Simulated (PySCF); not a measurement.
H₄Si₂, charge +1, doublet, at a GFN2-xTB geometry (a state made from the parent by changing its charge; the spin is typed, not shown lowest). Base run: DF-PBE/STO-3G run with PySCF.

The PySCF input:
```python
from pyscf import gto, scf, dft

mol = gto.Mole()
mol.atom = '''
    Si   -1.128008   -0.033747   -0.023356
    Si    1.128008    0.033747    0.023356
    H    -1.974367    1.157572   -0.072024
    H    -1.902955   -1.273570   -0.008257
    H     1.974367   -1.157572    0.072024
    H     1.902955    1.273570    0.008257
'''
mol.basis = 'sto-3g'
mol.charge = 1
mol.spin = 1
mol.verbose = 3
mol.build()

mf = dft.UKS(mol)
mf.xc = 'pbe'
mf = mf.density_fit(auxbasis='def2-universal-jkfit')
mf.kernel()
mf.analyze()
```

Variants of this job, named by their change:

```json
[
 {"change": "base", "basis functions": "22", "E (Eh)": "-574.04936", "HOMO (eV)": "-9.55", "core-seconds (rough)": "3"},
 {"change": "basis = pcseg-0", "basis functions": "34", "E (Eh)": "-580.00376", "HOMO (eV)": "-12.15", "core-seconds (rough)": "3"},
 {"change": "basis = 6-31G", "basis functions": "34", "E (Eh)": "-580.63992", "HOMO (eV)": "-11.83", "core-seconds (rough)": "2"},
 {"change": "basis = 3-21G", "basis functions": "34", "E (Eh)": "-577.62507", "HOMO (eV)": "-11.94", "core-seconds (rough)": "3"},
 {"change": "basis = pcseg-1", "basis functions": "56", "E (Eh)": "-580.69600", "HOMO (eV)": "-11.81", "core-seconds (rough)": "4"},
 {"change": "basis = cc-pV(D+d)Z", "basis functions": "66", "E (Eh)": "-580.71858", "HOMO (eV)": "-11.81", "core-seconds (rough)": "5"},
 {"change": "basis = 6-311+G(2d,p)", "basis functions": "94", "E (Eh)": "-580.73607", "HOMO (eV)": "-11.80", "core-seconds (rough)": "6"},
 {"change": "basis = def2-TZVPD", "basis functions": "122", "E (Eh)": "-580.73547", "HOMO (eV)": "-11.81", "core-seconds (rough)": "6"},
 {"change": "basis = pc-2", "basis functions": "124", "E (Eh)": "-580.75012", "HOMO (eV)": "-11.81", "core-seconds (rough)": "8"},
 {"change": "basis = pcseg-2", "basis functions": "124", "E (Eh)": "-580.74839", "HOMO (eV)": "-11.81", "core-seconds (rough)": "9"},
 {"change": "basis = aug-cc-pVTZ", "basis functions": "192", "E (Eh)": "-580.74083", "HOMO (eV)": "-11.81", "core-seconds (rough)": "10"},
 {"change": "basis = cc-pVQZ", "basis functions": "238", "E (Eh)": "-580.74887", "HOMO (eV)": "-11.81", "core-seconds (rough)": "20"},
 {"change": "basis = def2-QZVPP", "basis functions": "260", "E (Eh)": "-580.75741", "HOMO (eV)": "-11.81", "core-seconds (rough)": "20"}
]
```

Totals compare only among sets that treat the same electrons; sets with core potentials leave the core out.

Open shells are given as the SCF converged; they aren't shown to be the lowest states, and a large step between rows can be another state.
